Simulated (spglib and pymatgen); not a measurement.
A powder of Ce$_{3}$TiSb$_{5}$ is hexagonal.

Simulated powder pattern, Fe Kα, λ = 1.93735 Å (kinematic, ideal powder, no thermal factors, no anomalous dispersion; the 18 strongest lines at most, above 1 %, up to 2θ = 90°):

```csv
2θ (°),I/Imax (%)
35.94,17
36.45,17
40.82,100
41.55,77
43.47,97
51.90,9.2
53.91,16
61.70,26
65.08,14
65.61,6.8
67.92,23
68.76,6.8
76.21,10
77.14,8.8
77.45,6.8
80.23,8.8
83.64,14
85.07,11
```

Assign Miller indices and find the cell.

Centring P, a = b = 9.461 Å, c = 6.279 Å, α = β = 90.00°, γ = 120.00°. Lines: 35.94° (0002), 36.45° (2 1 -3 0), 40.82° (2 1 -3 1), 41.55° (3 0 -3 0), 43.47° (1 1 -2 2), 51.90° (2 2 -4 1), 53.91° (3 1 -4 1), 61.70° (2 2 -4 2), 65.08° (3 2 -5 1), 65.61° (4 1 -5 0), 67.92° (2 1 -3 3), 68.76° (4 0 -4 2), 76.21° (0004), 77.14° (4 1 -5 2), 77.45° (4 2 -6 0), 80.23° (4 2 -6 1), 83.64° (5 0 -5 2), 85.07° (5 1 -6 1). The structure behind the pattern has space group P6₃/mcm (No. 193); the lines alone need not fix it.

Structure: Materials Project mp-1213815, relaxed with DFT. Worked out with spglib and pymatgen to 0.01 Å.
